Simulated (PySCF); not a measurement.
Gas-phase reaction: 3 C₃H₆ (cyclic) + C₆H₆ = 3 C₅H₈ (cyclic)

Energies from PySCF, thermal terms from the rigid-rotor harmonic-oscillator model, ideal gas at 1 bar. The comparison is the NASA 1993 polynomial table, which mixes measured and estimated data. † marks an energy on the PBE0/def2-TZVP geometry and frequencies. All species are closed-shell singlets. For this reaction the table lies outside the span of B3LYP, M06-2X, MP2, r2SCAN, ωB97M-V, ωB97X-V in their largest bases here; which side is off was not settled. The table's entry may be an old estimate for C₅H₈ (cyclic) (not checked at source).

PBE/def2-TZVP† gives ΔH°(298 K) = -96.5 kJ.

### Question
What does LDA/def2-TZVP† give, and where does the table lie?

### Answer
LDA/def2-TZVP†: -144.8 kJ. Table: -141.1 kJ.
